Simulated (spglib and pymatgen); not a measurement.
**Nb$_{4}$As$_{3}$: a form to analyse**

Space group Cmcm (No. 63); a = 3.555 Å, b = 14.779 Å, c = 18.837 Å, α = 90.00°, β = 90.00°, γ = 90.00°

```tsv
atom	site	symmetry	x	y	z
Nb	8f	m..	0.0000	0.2637	0.1598
Nb	8f	m..	0.0000	0.4684	0.1193
Nb	8f	m..	0.0000	0.6718	0.0266
Nb	4a	2/m..	0.0000	0.0000	0.0000
Nb	4c	m2m	0.0000	0.0566	0.2500
As	8f	m..	0.0000	0.1002	0.1170
As	8f	m..	0.0000	0.1554	0.5785
As	4c	m2m	0.0000	0.6955	0.2500
As	4c	m2m	0.0000	0.4166	0.2500
```

Primitive lattice vectors (Å):
```
 1.7777  -7.3893   0.0000
 1.7777   7.3893   0.0000
 0.0000   0.0000  18.8372
```

### Question
Give the reciprocal lattice vectors (with 2π) and the volume of the Brillouin zone.

### Answer
rows in 1/Å:
```
 1.7673  -0.4252   0.0000
 1.7673   0.4252   0.0000
 0.0000   0.0000   0.3336
```

Zone volume 0.5012 Å⁻³.

### Question
How many irreducible k-points remain of a Γ-centred 10×10×2 mesh, with time reversal?

### Answer
62 of 200.

The structure is the DFT-relaxed one (GGA, GGA+U or r2SCAN) of Materials Project entry mp-540660. Worked out with spglib and pymatgen to 0.01 Å.
